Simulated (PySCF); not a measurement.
Gas-phase reaction: Ga₂O + 3 H₂O + O₂ ⇌ 2 Ga(OH)₃. Level: ωB97X-V/def2-TZVP†; standard pressure 1 bar.

Method: PySCF energies plus ideal-gas RRHO corrections (1 bar). † marks an energy on the PBE0/def2-TZVP geometry and frequencies. Open shells (unrestricted): O₂ (multiplicity 3); the rest are closed-shell singlets. Ga: all electrons, no relativistic terms. Ga(OH)₃: computed as isolated molecules; such fragments, hydroxides, amides, oligomers or adducts are transient or little studied in the gas. The harmonic model lacks anharmonicity and excited electronic states, which grow with temperature; levels with a mode under 35 cm⁻¹ are left out. Soft modes under 120 cm⁻¹ make the harmonic entropy rough for Ga₂O.

```json
[
 {"T (K)": "1200", "1000/T (1/K)": "0.8333", "log10 K": "7.52"},
 {"T (K)": "1400", "1000/T (1/K)": "0.7143", "log10 K": "3.64"},
 {"T (K)": "1600", "1000/T (1/K)": "0.6250", "log10 K": "0.78"},
 {"T (K)": "1800", "1000/T (1/K)": "0.5556", "log10 K": "-1.42"},
 {"T (K)": "2000", "1000/T (1/K)": "0.5000", "log10 K": "?"},
 {"T (K)": "2500", "1000/T (1/K)": "0.4000", "log10 K": "-6.20"}
]
```

Problem. Fit log10 K = a + b·(1000/T) to the five rows, get the mean ΔH° and ΔS°, and predict log10 K at 2000 K.

Solution. Means: 1000/T = 0.6256, log10 K = 0.864. Sums of products about the means: Sxy = 3.38225, Sxx = 0.106803, so b = Sxy/Sxx = 31.67 and a = 0.864 − (31.67)×0.6256 = -18.95.
ΔH° = −R ln 10 × 1000 K × b = −19.145 × (31.67) = -606 kJ; ΔS° = R ln 10 × a = -363 J/K. The run's own values go from -627 kJ and -379 J/K at 1200 K to -572 kJ and -347 J/K at 2500 K.
Prediction at 2000 K: -18.95 + (31.67)×0.5000 = -3.11. The computed value is -3.15, 0.04 from the line.
For scale, ΔH°(298 K) is -661 kJ at this level, -642 kJ at ωB97M-V/def2-TZVP†, and runs from -869 to -532 kJ over the 19 levels computed.
